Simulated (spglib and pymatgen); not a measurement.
**Tm2MoO6 structure problem**

The cell below is in an arbitrary setting: basis, origin, orientation and order of atoms are not standard.

```
CELL_PARAMETERS angstrom
     16.17963     0.00000     0.00000
     14.50794     0.00000     4.99176
     -8.08982    -5.42967     0.00000
ATOMIC_POSITIONS crystal
  Mo 0.99908 0.64855 0.69755
  Mo 0.21988 0.14855 0.13915
  Mo 0.28428 0.77395 0.13915
  Mo 0.06348 0.27395 0.69755
  O  0.36208 0.96665 0.82715
  O  0.10978 0.63225 0.37895
  O  0.45328 0.46665 0.00955
  O  0.06848 0.57285 0.51975
  O  0.41808 0.12985 0.95055
  O  0.38588 0.62985 0.88615
  O  0.88208 0.58525 0.85835
  O  0.92128 0.45585 0.00955
  O  0.81628 0.34965 0.51975
  O  0.46708 0.07285 0.31695
  O  0.64918 0.13225 0.45775
  O  0.34128 0.33725 0.85835
  O  0.21488 0.84965 0.31695
  O  0.89748 0.79265 0.95055
  O  0.63418 0.29025 0.37895
  O  0.17358 0.79025 0.45775
  O  0.20468 0.19765 0.35815
  O  0.40128 0.83725 0.97835
  O  0.94208 0.08525 0.97835
  O  0.51848 0.72485 0.35815
  O  0.83008 0.95585 0.82715
  O  0.07868 0.22485 0.47855
  O  0.86528 0.29265 0.88615
  O  0.76488 0.69765 0.47855
  Tm 0.46848 0.33425 0.65095
  Tm 0.28568 0.46125 0.20635
  Tm 0.73588 0.83425 0.18575
  Tm 0.99768 0.96125 0.63035
  Tm 0.75418 0.46125 0.14335
  Tm 0.81488 0.08825 0.18575
  Tm 0.54748 0.58825 0.65095
  Tm 0.52918 0.96125 0.69335
```

**Question.** What is the symmetry of this crystal? Give space group, standard cell and sites.

**Answer.** Monoclinic, point group 2/m, Pearson symbol mS72; the primitive cell holds 36 atoms. Sites, in one of the equivalent choices of origin:

Space group C2/c (No. 15); a = 16.180 Å, b = 10.859 Å, c = 5.264 Å, α = γ = 90.00°, β = 108.52°

```json
[
 {"atom": "Tm", "site": "8f", "symmetry": "1", "x": "0.3335", "y": "0.1163", "z": "0.1230"},
 {"atom": "Tm", "site": "4e", "symmetry": "2", "x": "0.0000", "y": "0.1375", "z": "0.7500"},
 {"atom": "Tm", "site": "4e", "symmetry": "2", "x": "0.0000", "y": "0.3940", "z": "0.2500"},
 {"atom": "Mo", "site": "8f", "symmetry": "1", "x": "0.1551", "y": "0.1396", "z": "0.4373"},
 {"atom": "O", "site": "8f", "symmetry": "1", "x": "0.0912", "y": "0.4803", "z": "0.0790"},
 {"atom": "O", "site": "8f", "symmetry": "1", "x": "0.0711", "y": "0.7339", "z": "0.0814"},
 {"atom": "O", "site": "8f", "symmetry": "1", "x": "0.1056", "y": "0.2200", "z": "0.1260"},
 {"atom": "O", "site": "8f", "symmetry": "1", "x": "0.2377", "y": "0.0507", "z": "0.3616"},
 {"atom": "O", "site": "8f", "symmetry": "1", "x": "0.0795", "y": "0.0301", "z": "0.4864"},
 {"atom": "O", "site": "8f", "symmetry": "1", "x": "0.2714", "y": "0.2956", "z": "0.2554"}
]
```

Coordinates from mp-31123 of the Materials Project (computed, not measured). By spglib and pymatgen, symprec 0.01 Å.
